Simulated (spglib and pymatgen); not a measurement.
A powder of Ca(ZnSb)2 is trigonal.

Simulated powder pattern, Cu Kα, λ = 1.54184 Å (kinematic, ideal powder, no thermal factors, no anomalous dispersion; the 18 strongest lines at most, above 1 %, up to 2θ = 90°):

```json
[
 {"2θ (°)": "11.86", "I/Imax (%)": "15"},
 {"2θ (°)": "23.08", "I/Imax (%)": "54"},
 {"2θ (°)": "23.84", "I/Imax (%)": "34"},
 {"2θ (°)": "26.02", "I/Imax (%)": "84"},
 {"2θ (°)": "33.42", "I/Imax (%)": "73"},
 {"2θ (°)": "40.55", "I/Imax (%)": "100"},
 {"2θ (°)": "43.29", "I/Imax (%)": "72"},
 {"2θ (°)": "47.58", "I/Imax (%)": "32"},
 {"2θ (°)": "48.82", "I/Imax (%)": "15"},
 {"2θ (°)": "53.53", "I/Imax (%)": "18"},
 {"2θ (°)": "55.40", "I/Imax (%)": "17"},
 {"2θ (°)": "60.81", "I/Imax (%)": "26"},
 {"2θ (°)": "65.27", "I/Imax (%)": "12"},
 {"2θ (°)": "67.26", "I/Imax (%)": "23"},
 {"2θ (°)": "69.25", "I/Imax (%)": "16"},
 {"2θ (°)": "73.77", "I/Imax (%)": "16"},
 {"2θ (°)": "75.66", "I/Imax (%)": "26"},
 {"2θ (°)": "81.58", "I/Imax (%)": "13"}
]
```

Task: Assign Miller indices and find the cell.

Result: Centring P, a = b = 4.4494 Å, c = 7.4642 Å, α = β = 90.00°, γ = 120.00°. Lines: 11.86° (0001), 23.08° (1 0 -1 0), 23.84° (0002), 26.02° (0 1 -1 1)+(1 0 -1 1), 33.42° (0 1 -1 2)+(1 0 -1 2), 40.55° (1 1 -2 0), 43.29° (0 1 -1 3)+(1 0 -1 3), 47.58° (1 1 -2 2), 48.82° (2 0 -2 1)+(0 2 -2 1), 53.53° (2 0 -2 2)+(0 2 -2 2), 55.40° (1 1 -2 3), 60.81° (2 0 -2 3)+(0 2 -2 3), 65.27° (1 2 -3 1)+(2 1 -3 1), 67.26° (0 1 -1 5)+(1 0 -1 5), 69.25° (1 2 -3 2)+(2 1 -3 2), 73.77° (3 0 -3 0), 75.66° (1 2 -3 3)+(2 1 -3 3), 81.58° (2 0 -2 5)+(0 2 -2 5). The structure behind the pattern has space group P-3m1 (No. 164); the lines alone need not fix it.

The structure is the DFT-relaxed one (GGA, GGA+U or r2SCAN) of Materials Project entry mp-7429. Worked out with spglib and pymatgen to 0.01 Å.
